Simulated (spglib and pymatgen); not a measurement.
**PbS: a form to analyse**

Space group C2/m (No. 12); a = 5.9677 Å, b = 5.9658 Å, c = 11.2217 Å, α = γ = 90.00°, β = 95.62°

| atom | site | symmetry | x | y | z |
|---|---|---|---|---|---|
| Pb | 4i | m | 0.2264 | 0.0000 | 0.3722 |
| S | 4i | m | 0.2705 | 0.0000 | 0.6103 |

Q: List the spots of the zero-order Laue zone for the beam along [011].

A: one of each Friedel pair, out to 0.85 1/Å (kinematic intensities, thin crystal, no double diffraction; above 0.5 % of the strongest):

```
hkl     g (1/Å)  d (Å)  I (%)
------  -------  -----  -----
1 1 -1    0.248  4.032     11
1 -1 1    0.260  3.851     19
200       0.337  2.970    100
2 2 -2    0.496  2.016    5.6
2 -2 2    0.519  1.926    3.7
3 1 -1    0.531  1.882    1.7
3 -1 1    0.548  1.825     11
1 3 -3    0.587  1.704    4.9
1 -3 3    0.602  1.661    1.8
400       0.674  1.485     23
3 3 -3    0.744  1.344    5.8
4 2 -2    0.758  1.319    7.8
0 4 -4    0.760  1.316     24
4 -2 2    0.788  1.268    6.4
2 4 -4    0.817  1.224     19
2 -4 4    0.845  1.183     17
```

The structure is the DFT-relaxed one (GGA, GGA+U or r2SCAN) of Materials Project entry mp-727323. Worked out with spglib and pymatgen to 0.01 Å.
